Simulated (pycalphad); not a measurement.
Source of the numbers: pycalphad with the COST 507 light-alloy database (1999); pressure 1 atm. These are 1990s assessments: newer ones move some temperatures and phases. The system is extrapolated from its subsystems; higher-order compounds may be missing. Amounts are mole fractions of atoms. Kinetics are ignored, which matters at the lower temperatures.

### Question
Give the equilibrium state of Al-1.1Cr-6.3Mg-0.5Mn (at.%) at 650 K.

### Answer
FCC_A1, fraction 0.884, with 0.01 Cr, 7.1 Mg, 0.01 Mn at.%; AL13CR2, fraction 0.082, with 13.3 Cr, no Mg, no Mn at.%; AL6MN, fraction 0.035, with no Cr, no Mg, 14.3 Mn at.%.

### Question
Give the equilibrium state of Al-1.1Cr-6.3Mg-0.5Mn (at.%) at 400 K.

### Answer
```
T = 400.00 K, P = 101325 Pa, N = 1 mol of atoms
G = -13644 J/mol, H = 965 J/mol, S = 36.52 J/(mol K)  (SER reference)
chemical potentials (J/mol): Al -11771, Cr -92161, Mg -19172, Mn -116317
phase             fraction      x(Al)      x(Cr)      x(Mg)      x(Mn)
FCC_A1              0.7268     0.9805   6.22e-07     0.0195      3e-08
ALMG_BETA           0.1257     0.6114       none     0.3886       none
AL13CR2             0.0825     0.8667     0.1333       none       none
AL12MN              0.0650     0.9231       none       none     0.0769
```

Database names, with the compositions (at.%) that they take in these runs: AL13CR2: Al 87 Cr 13; AL6MN: Al 86 Mn 14; ALMG_BETA: Al 61 Mg 39; AL12MN: Al 92 Mn 8. FCC_A1 is fcc. An entry "none" or "no" means that the model of the phase leaves that element out.
